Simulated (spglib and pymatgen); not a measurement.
**KC8: a form to analyse**

Consider the following.

```cif
data_C16K2
_chemical_formula_sum 'K2 C16'
_space_group_name_H-M_alt 'P 1'
_space_group_IT_number 1
_cell_length_a 11.37252
_cell_length_b 10.81949
_cell_length_c 4.95511
_cell_angle_alpha 83.424
_cell_angle_beta 70.928
_cell_angle_gamma 25.648
loop_
_space_group_symop_operation_xyz
  'x, y, z'
loop_
_atom_site_label
_atom_site_type_symbol
_atom_site_fract_x
_atom_site_fract_y
_atom_site_fract_z
_atom_site_occupancy
K1 K 0.50000 0.50000 0.50000 1
K2 K 0.75000 0.75000 0.75000 1
C1 C 0.04100 0.70910 0.79252 1
C2 C 0.70910 0.04100 0.45738 1
C3 C 0.45738 0.79252 0.70910 1
C4 C 0.79252 0.45738 0.04100 1
C5 C 0.20900 0.54090 0.45748 1
C6 C 0.54090 0.20900 0.79262 1
C7 C 0.79262 0.45748 0.54090 1
C8 C 0.45748 0.79262 0.20900 1
C9 C 0.53988 0.20776 0.29356 1
C10 C 0.20776 0.53988 0.95880 1
C11 C 0.95880 0.29356 0.20776 1
C12 C 0.29356 0.95880 0.53988 1
C13 C 0.71012 0.04224 0.95644 1
C14 C 0.04224 0.71012 0.29120 1
C15 C 0.29120 0.95644 0.04224 1
C16 C 0.95644 0.29120 0.71012 1
```

**Question.** Find the space group, the conventional cell and the occupied Wyckoff positions.

**Answer.** Orthorhombic, point group mmm, Pearson symbol oF72; the primitive cell holds 18 atoms. Sites, in one of the equivalent choices of origin:

Space group Fddd, origin choice 1 (No. 70); a = 4.9558 Å, b = 8.5821 Å, c = 21.0638 Å, α = β = γ = 90.00°

```json
[
 {"atom": "K", "site": "8b", "symmetry": "222", "x": "0.5000", "y": "0.5000", "z": "0.5000"},
 {"atom": "C", "site": "32h", "symmetry": "1", "x": "0.0008", "y": "0.3332", "z": "0.1250"},
 {"atom": "C", "site": "32h", "symmetry": "1", "x": "0.2507", "y": "0.0833", "z": "0.1262"}
]
```

Structure: Materials Project mp-28930, relaxed with DFT. Worked out with spglib and pymatgen to 0.01 Å.
